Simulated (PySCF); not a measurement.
Gas-phase reaction: 4 BO + 2 F₂O → 4 BOF + O₂

Method: PySCF energies plus ideal-gas RRHO corrections (1 bar). Table values come from the NASA 1993 polynomials. After a fit of one offset per element over all species, the range-separated, M06-2X, PBE0/def2-QZVP and CCSD(T)/def2-TZVPP enthalpies, where run, lie to one side of the table for BO (+18 kJ/mol), BOF (+19 kJ/mol): a fault of the table's entry, another state or a shared error of the levels is possible; this was not checked at source. † marks an energy on the PBE0/def2-TZVP geometry and frequencies; other levels use their own. MP2 and CCSD(T) freeze the core. Open shells (unrestricted): BO (multiplicity 2), O₂ (multiplicity 3); the rest are closed-shell singlets. MP2 isn't extrapolated to the basis-set limit; its ΔH°(298 K) is -2524.5 kJ in def2-SVP and -2495.7 kJ in def2-TZVPP. CCSD(T) isn't extrapolated to the basis-set limit; its ΔH°(298 K) is -2421.7 kJ in def2-SVP and -2402.5 kJ in def2-TZVPP. The harmonic model lacks anharmonicity and excited electronic states, which grow with temperature; levels with a mode under 35 cm⁻¹ are left out. The table's entry may be an old estimate for BO, F₂O, BOF (not checked at source).

| level | ΔH°(298 K), kJ | minus table | ΔG°(600 K), kJ |
|---|---|---|---|
| table | -2457.0 | - | -2333.9 |
| CCSD(T)/def2-SVP† | -2421.7 | 35.3 | -2300.0 |
| HF/def2-TZVP† | -2461.3 | -4.3 | -2339.6 |
| M06-2X/def2-TZVP† | -2454.5 | 2.5 | -2332.8 |
| MP2/def2-SVP† | -2524.5 | -67.5 | -2402.8 |
| PBE/def2-SVP | -2344.8 | 112.2 | -2223.0 |
| PBE/def2-TZVP† | -2315.1 | 141.9 | -2193.3 |
| PBE0/def2-QZVP† | -2408.7 | 48.3 | -2286.9 |
| PBE0/def2-SVP† | -2442.0 | 15.0 | -2320.2 |
| PBE0/def2-TZVP | -2408.2 | 48.8 | -2286.5 |
| LDA/def2-TZVP† | -2429.6 | 27.4 | -2307.9 |
